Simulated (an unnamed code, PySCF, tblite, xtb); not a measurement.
Bond stretch in SMILES ClC. The C1–H5 bond (C1 also carries Cl, H, H; H5 carries nothing else) is pulled apart rigidly from the PBE0/def2-TZVP optimised geometry.

- UMP2/6-31G* = PySCF with unrestricted MP2 (frozen core)/6-31G*, spherical d
- GFN2-xTB, 300 K electronic temperature (tblite)
- GFN1-xTB (xtb)
- MRCISD+Q = FIC MRCISD+Q on CASSCF(2,2)/cc-pVTZ, frozen core in the unnamed code

Energies relative to the lowest point of each curve near equilibrium, in kJ/mol; the last columns give the difference from MRCISD+Q:

```
R / Å  UMP2/6-31G*  GFN2-xTB  GFN1-xTB  MRCISD+Q  UMP2/6-31G* − MRCISD+Q  GFN2-xTB − MRCISD+Q  GFN1-xTB − MRCISD+Q
-----  -----------  --------  --------  --------  ----------------------  -------------------  -------------------
0.89         102.4      93.7      97.3      94.4                     8.0                 -0.7                  2.9
0.91          79.2      71.7      74.7      72.8                     6.5                 -1.0                  1.9
0.99          20.4      17.5      18.5      18.1                     2.2                 -0.6                  0.3
1.01          12.4      10.5      11.1      10.9                     1.6                 -0.4                  0.3
1.05           2.8       2.1       2.3       2.2                     0.6                 -0.1                  0.2
1.09           0.0       0.0       0.0       0.0                     0.0                  0.0                  0.0
1.12           1.6       1.6       1.6       1.8                    -0.2                 -0.2                 -0.2
1.15           5.8       5.5       5.5       6.0                    -0.2                 -0.5                 -0.5
1.20          17.4      15.8      16.3      17.4                     0.0                 -1.5                 -1.1
1.24          29.9      26.8      27.8      29.4                     0.4                 -2.7                 -1.7
1.35          73.9      64.6      68.8      71.5                     2.3                 -6.9                 -2.7
1.48         134.7     116.3     126.4     129.0                     5.7                -12.8                 -2.6
1.61         197.2     170.0     186.2     187.0                    10.2                -17.0                 -0.8
1.78         309.8     237.1     261.0     256.5                    53.3                -19.4                  4.4
1.99         380.0     310.3     343.1     327.2                    52.8                -16.8                 15.9
2.21         412.6     373.7     413.9     381.6                    31.0                 -8.0                 32.2
2.40         426.0     417.4     462.3     414.0                    12.0                  3.4                 48.3
2.67         434.8     463.9     513.4     442.0                    -7.2                 21.9                 71.4
2.95         438.4     496.2     549.0     456.6                   -18.2                 39.6                 92.3
3.24         440.0     516.8     572.3     463.6                   -23.6                 53.2                108.7
3.88         441.1     533.1         —     468.2                   -27.1                 64.9                    —
```

UMP2/6-31G* is furthest from MRCISD+Q at 1.78 (53.3 kJ/mol, above); its mean absolute difference over the points is 12.5 kJ/mol.

GFN2-xTB is furthest from MRCISD+Q at 3.88 (64.9 kJ/mol, above); its mean absolute difference over the points is 12.9 kJ/mol.

GFN1-xTB is furthest from MRCISD+Q at 3.24 (108.7 kJ/mol, above); its mean absolute difference over the points is 19.4 kJ/mol.

Dashes: no converged value, or the column stops at the first point that the program doubted or that broke a chosen test of continuity, which isn't proof of a fault.

The unrestricted determinant behind UMP2/6-31G* is spin-contaminated at 1.78 to 3.88 Å (<S²> up to 1.0, against 0.00 for a pure singlet).
